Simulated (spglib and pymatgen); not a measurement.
Space group I4/mmm (No. 139); a = 4.1057 Å, b = 4.1057 Å, c = 8.9845 Å, α = 90.00°, β = 90.00°, γ = 90.00°

```csv
atom,site,symmetry,x,y,z
Cd,2a,4/mmm,0.0000,0.0000,0.0000
Hg,4e,4mm,0.0000,0.0000,0.3333
```

Problem. Generate every atomic position in the conventional cell.

Solution. 6 atoms, in fractional coordinates:

```
atom       x       y       z
----  ------  ------  ------
Cd    0.0000  0.0000  0.0000
Cd    0.5000  0.5000  0.5000
Hg    0.0000  0.0000  0.3333
Hg    0.0000  0.0000  0.6667
Hg    0.5000  0.5000  0.1667
Hg    0.5000  0.5000  0.8333
```

The structure is the DFT-relaxed one (GGA, GGA+U or r2SCAN) of Materials Project entry mp-30488. (spglib and pymatgen; tolerance 0.01 Å.)
